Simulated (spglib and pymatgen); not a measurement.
## KBaBiWO₆ in F-43m

Space group F-43m (No. 216); a = 8.599 Å, b = 8.599 Å, c = 8.599 Å, α = 90.00°, β = 90.00°, γ = 90.00°

```tsv
atom	site	symmetry	x	y	z
K	4d	-43m	0.7500	0.7500	0.7500
Ba	4c	-43m	0.2500	0.2500	0.2500
Bi	4a	-43m	0.0000	0.0000	0.0000
W	4b	-43m	0.5000	0.5000	0.5000
O	24f	2.mm	0.0000	0.0000	0.2721
```

Q: Describe the stacking of atomic layers parallel to (110) and the surface mesh of an ideal cut.

A: Surface mesh 6.080 Å × 8.599 Å, angle 90.0°, area 52.28 Å². The stacking repeats (up to a lateral shift) every 3.040 Å. Layers (atoms within 0.1 Å grouped), per mesh:

```json
[
 {"layer": "1", "height (Å)": "0.00", "atoms": "Bi O2 W Ba K", "formal charge": "+8", "gap to next (Å)": "1.39"},
 {"layer": "2", "height (Å)": "1.39", "atoms": "O2", "formal charge": "-4", "gap to next (Å)": "0.27"},
 {"layer": "3", "height (Å)": "1.65", "atoms": "O2", "formal charge": "-4", "gap to next (Å)": "1.39"}
]
```

With formal charges K +1, Ba +2, Bi +3, W +6, O -2: the layers are charged, but a repeat unit that starts at layer 3 has no dipole, Tasker type II (non-polar for that cut).

Coordinates from mp-1520614 of the Materials Project (computed, not measured). Worked out with spglib and pymatgen to 0.01 Å.
